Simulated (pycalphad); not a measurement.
CALPHAD calculation (pycalphad, COST 507 light-alloy database (1999)), 1 atm. The database dates from 1999; later assessments differ in places, in temperatures and in the compounds included. Amounts are mole fractions of atoms.

**Question.** Give the equilibrium state of Zn-18.7Sn (at.%) at 177 °C.

**Answer.** HCP_ZN, fraction 0.812, with 0.03 Sn at.%; BCT_A5, fraction 0.188, with 99.48 Sn at.%.

**Question.** Give the equilibrium state of Zn-18.7Sn (at.%) at 202 °C.

**Answer.** 
```
T = 475.00 K, P = 101325 Pa, N = 1 mol of atoms
G = -21806 J/mol, H = 6562 J/mol, S = 59.72 J/(mol K)  (SER reference)
chemical potentials (J/mol): Zn -20924, Sn -25641
phase             fraction      x(Zn)      x(Sn)
HCP_ZN              0.7830     0.9995     0.0005
LIQUID              0.2170     0.1401     0.8599
```

HCP_ZN is hcp (Zn); BCT_A5 is bct (Sn).
